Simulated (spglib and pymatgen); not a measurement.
Space group C2/m (No. 12); a = 12.486 Å, b = 3.774 Å, c = 11.451 Å, α = 90.00°, β = 105.44°, γ = 90.00°

```json
[
 {"atom": "Gd", "site": "4i", "symmetry": "m", "x": "0.3051", "y": "0.0000", "z": "0.2033"},
 {"atom": "Gd", "site": "2a", "symmetry": "2/m", "x": "0.0000", "y": "0.0000", "z": "0.0000"},
 {"atom": "Sc", "site": "4i", "symmetry": "m", "x": "0.1118", "y": "0.0000", "z": "0.4302"},
 {"atom": "S", "site": "4i", "symmetry": "m", "x": "0.2648", "y": "0.0000", "z": "0.6364"},
 {"atom": "S", "site": "4i", "symmetry": "m", "x": "0.1630", "y": "0.5000", "z": "0.0547"},
 {"atom": "S", "site": "4i", "symmetry": "m", "x": "0.0304", "y": "0.0000", "z": "0.7748"},
 {"atom": "S", "site": "2d", "symmetry": "2/m", "x": "0.0000", "y": "0.5000", "z": "0.5000"}
]
```

### Question
List all atoms of the conventional cell.

### Answer
24 atoms, in fractional coordinates:

```csv
atom,x,y,z
Gd,0.1949,0.5000,0.7967
Gd,0.3051,0.0000,0.2033
Gd,0.6949,0.0000,0.7967
Gd,0.8051,0.5000,0.2033
Gd,0.0000,0.0000,0.0000
Gd,0.5000,0.5000,0.0000
Sc,0.1118,0.0000,0.4302
Sc,0.3882,0.5000,0.5698
Sc,0.6118,0.5000,0.4302
Sc,0.8882,0.0000,0.5698
S,0.2352,0.5000,0.3636
S,0.2648,0.0000,0.6364
S,0.7352,0.0000,0.3636
S,0.7648,0.5000,0.6364
S,0.1630,0.5000,0.0547
S,0.3370,0.0000,0.9453
S,0.6630,0.0000,0.0547
S,0.8370,0.5000,0.9453
S,0.0304,0.0000,0.7748
S,0.4696,0.5000,0.2252
S,0.5304,0.5000,0.7748
S,0.9696,0.0000,0.2252
S,0.0000,0.5000,0.5000
S,0.5000,0.0000,0.5000
```

Coordinates from mp-1224776 of the Materials Project (computed, not measured). By spglib and pymatgen, symprec 0.01 Å.
